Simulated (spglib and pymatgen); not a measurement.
A powder of InSn2I5 is tetragonal.

Simulated powder pattern, Cu Kα1, λ = 1.54056 Å (kinematic, ideal powder, no thermal factors, no anomalous dispersion; the 18 strongest lines at most, above 1 %, up to 2θ = 90°):

```tsv
2θ (°)	I/Imax (%)
11.30	11
26.79	24
28.13	100
28.27	16
30.36	16
31.69	56
36.45	20
42.97	7.3
45.33	23
45.42	9.7
46.37	9.6
46.84	10
49.14	9.2
51.28	7.1
57.25	17
58.39	14
62.40	9.2
70.16	8.7
```

Task: What lattice and cell parameters give these lines?

Result: Centring I, a = 8.922 Å, b = 8.922 Å, c = 15.653 Å, α = 90.00°, β = 90.00°, γ = 90.00°. Lines: 11.30° (002), 26.79° (114), 28.13° (213), 28.27° (220), 30.36° (204), 31.69° (310), 36.45° (215), 42.97° (330), 45.33° (413), 45.42° (420), 46.37° (008), 46.84° (404), 49.14° (334), 51.28° (415), 57.25° (318), 58.39° (523), 62.40° (600), 70.16° (2 1 11). The structure behind the pattern has space group I4/mcm (No. 140); the lines alone need not fix it.

The structure is the DFT-relaxed one (GGA, GGA+U or r2SCAN) of Materials Project entry mp-23417. Worked out with spglib and pymatgen to 0.01 Å.
